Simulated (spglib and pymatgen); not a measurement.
Simulated powder pattern, Fe Kα, λ = 1.93735 Å (kinematic, ideal powder, no thermal factors, no anomalous dispersion; the 14 strongest lines at most, above 1 %, up to 2θ = 90°):

```json
[
 {"2θ (°)": "31.50", "I/Imax (%)": "15"},
 {"2θ (°)": "33.15", "I/Imax (%)": "15"},
 {"2θ (°)": "37.15", "I/Imax (%)": "16"},
 {"2θ (°)": "39.18", "I/Imax (%)": "50"},
 {"2θ (°)": "39.20", "I/Imax (%)": "43"},
 {"2θ (°)": "39.86", "I/Imax (%)": "100"},
 {"2θ (°)": "42.20", "I/Imax (%)": "85"},
 {"2θ (°)": "52.87", "I/Imax (%)": "16"},
 {"2θ (°)": "59.01", "I/Imax (%)": "12"},
 {"2θ (°)": "62.18", "I/Imax (%)": "15"},
 {"2θ (°)": "69.84", "I/Imax (%)": "14"},
 {"2θ (°)": "74.70", "I/Imax (%)": "12"},
 {"2θ (°)": "76.01", "I/Imax (%)": "14"},
 {"2θ (°)": "76.02", "I/Imax (%)": "12"}
]
```

Q: Pick the candidate that matches the pattern.
A) CaMg2, R-3m, hexagonal axes (No. 166), a = b = 6.1324 Å, c = 15.7056 Å, α = β = 90.00°, γ = 120.00°
B) MgZr3, I4/mmm (No. 139), a = b = 4.4378 Å, c = 9.1455 Å, α = β = γ = 90.00°
C) CeMg, C2/m (No. 12), a = 11.2093 Å, b = 3.3851 Å, c = 5.9437 Å, α = γ = 90.00°, β = 111.52°
D) CaMg, C2/m (No. 12), a = 12.3718 Å, b = 3.7517 Å, c = 5.8190 Å, α = γ = 90.00°, β = 111.01°

A: D, CaMg, C2/m (No. 12), a = 12.3718 Å, b = 3.7517 Å, c = 5.8190 Å, α = γ = 90.00°, β = 111.01°

Other candidates: CaMg2, DFT-relaxed, Materials Project mp-1039529; MgZr3, DFT-relaxed, Materials Project mp-1094472; CeMg, DFT-relaxed, Materials Project mp-1038816.

Structure: Materials Project mp-1039350, relaxed with DFT. Worked out with spglib and pymatgen to 0.01 Å.
